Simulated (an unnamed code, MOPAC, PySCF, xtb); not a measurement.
Two conformers of C3H5NO (SMILES N#CCCO), B3LYP-D3(BJ)/def2-TZVP minima.
Conformer 1 (charge 0, multiplicity 1):
```xyz
10

N      2.15971     1.31432     0.46263
C      1.47669     0.42671     0.20096
C      0.54194    -0.64476    -0.12037
C     -0.90899    -0.20442     0.13701
O     -1.29292     0.88515    -0.67367
H      0.78206    -1.52338     0.48362
H      0.66235    -0.91389    -1.17164
H     -1.04105     0.01756     1.20124
H     -1.57178    -1.02929    -0.12331
H     -0.80801     1.67199    -0.39648
```
Conformer 2 (charge 0, multiplicity 1):
```xyz
10

N      2.7563     0.7985    -0.2400
C      1.7791     0.2342    -0.0194
C      0.5157    -0.4437     0.2389
C     -0.6777     0.3233    -0.3568
O     -1.8904    -0.3741    -0.1483
H      0.5491    -1.4477    -0.1885
H      0.3912    -0.5521     1.3197
H     -0.7123     1.3356     0.0575
H     -0.5533     0.4086    -1.4356
H     -2.1577    -0.2825     0.7725
```

No zero-point or thermal terms.

Rows in 6-311+G** carry no dispersion term and start afresh at each structure. The state reached by AM1 isn't checked.

Programs: unnamed code (Gaussian basis) for Hartree–Fock, density functionals and correlated methods; MOPAC for AM1 (differences of heats of formation); PySCF for 6-311+G** rows; xtb for the GFN methods.

Task: One of these levels gives -0.12 kcal/mol for the electronic energy of conformer 2 less that of conformer 1. Name it.
(A) SVWN5/def2-TZVPP
(B) B3LYP/6-311+G**
(C) AM1
(D) GFN1-xTB

Result: C, AM1. The others give 0.50 (GFN1-xTB), 1.59 (SVWN5/def2-TZVPP), 0.89 (B3LYP/6-311+G**)

The unnamed code is a program for electronic structure.
